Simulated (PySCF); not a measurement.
C₂H₃ClO₂Si, SMILES [SiH]1(Cl)OC=CO1.

Geometry optimised at B3LYP-D3(BJ)/def2-SVP. This is a generated structure with no PubChem entry under its InChIKey; it may be hypothetical.

These are TDA-PBE/def2-SVPD (PySCF 2.14.0) values and carry that method's errors.

Vertical excitations. Isolated molecule, no solvent. State labels are in the subgroup Cs.

Computed lowest excited states:
```json
[
 {"state": "S1", "symmetry": "A\"", "energy (eV)": "4.71", "λ (nm)": "263", "f": "0.000", "main pairs": "HOMO→LUMO 100 %"},
 {"state": "S2", "symmetry": "A'", "energy (eV)": "5.08", "λ (nm)": "244", "f": "0.037", "main pairs": "HOMO→LUMO+1 98 %"},
 {"state": "S3", "symmetry": "A'", "energy (eV)": "5.48", "λ (nm)": "226", "f": "0.002", "main pairs": "HOMO→LUMO+3 99 %"},
 {"state": "S4", "symmetry": "A'", "energy (eV)": "5.98", "λ (nm)": "207", "f": "0.025", "main pairs": "HOMO→LUMO+4 99 %"},
 {"state": "S5", "symmetry": "A'", "energy (eV)": "6.29", "λ (nm)": "197", "f": "0.015", "main pairs": "HOMO→LUMO+5 100 %"},
 {"state": "S6", "symmetry": "A\"", "energy (eV)": "6.61", "λ (nm)": "188", "f": "0.078", "main pairs": "HOMO→LUMO+2 58 %, HOMO→LUMO+6 27 %"},
 {"state": "S7", "symmetry": "A\"", "energy (eV)": "6.71", "λ (nm)": "185", "f": "0.038", "main pairs": "HOMO→LUMO+6 73 %, HOMO→LUMO+2 21 %"},
 {"state": "S8", "symmetry": "A'", "energy (eV)": "6.93", "λ (nm)": "179", "f": "0.005", "main pairs": "HOMO→LUMO+7 99 %"},
 {"state": "S9", "symmetry": "A'", "energy (eV)": "7.21", "λ (nm)": "172", "f": "0.004", "main pairs": "HOMO→LUMO+8 97 %"},
 {"state": "S10", "symmetry": "A\"", "energy (eV)": "7.44", "λ (nm)": "167", "f": "0.001", "main pairs": "HOMO−1→LUMO 87 %"},
 {"state": "T1", "symmetry": "A\"", "energy (eV)": "4.09", "λ (nm)": "303", "f": "0", "main pairs": "HOMO→LUMO+2 98 %"},
 {"state": "T2", "symmetry": "A\"", "energy (eV)": "4.59", "λ (nm)": "270", "f": "0", "main pairs": "HOMO→LUMO 100 %"},
 {"state": "T3", "symmetry": "A'", "energy (eV)": "4.81", "λ (nm)": "258", "f": "0", "main pairs": "HOMO→LUMO+1 99 %"},
 {"state": "T4", "symmetry": "A'", "energy (eV)": "5.35", "λ (nm)": "232", "f": "0", "main pairs": "HOMO→LUMO+3 99 %"}
]
```
Triplets are in the Tamm–Dancoff approximation.
